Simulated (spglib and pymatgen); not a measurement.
**Cs$_{2}$Co$_{3}$S$_{4}$ in Ibam**

Space group Ibam (No. 72); a = 5.4137 Å, b = 10.8922 Å, c = 13.6141 Å, α = β = γ = 90.00°

| atom | site | symmetry | x | y | z |
|---|---|---|---|---|---|
| Cs | 8j | ..m | 0.2559 | 0.3757 | 0.0000 |
| Co | 8g | .2. | 0.0000 | 0.2529 | 0.2500 |
| Co | 4b | 222 | 0.0000 | 0.5000 | 0.2500 |
| S | 16k | 1 | 0.2513 | 0.1258 | 0.1705 |

Task: What layers does a cut along (001) meet, and what is the surface unit cell?

Result: Surface mesh 5.414 Å × 10.892 Å, angle 90.0°, area 58.97 Å². The stacking repeats (up to a lateral shift) every 6.807 Å. Layers (atoms within 0.1 Å grouped), per mesh:

```
layer  height (Å)  atoms  gap to next (Å)
-----  ----------  -----  ---------------
1            0.00     S4             1.08
2            1.08    Co6             1.08
3            2.16     S4             2.32
4            4.49    Cs4             2.32
```

The structure is the DFT-relaxed one (GGA, GGA+U or r2SCAN) of Materials Project entry mp-558911. Worked out with spglib and pymatgen to 0.01 Å.
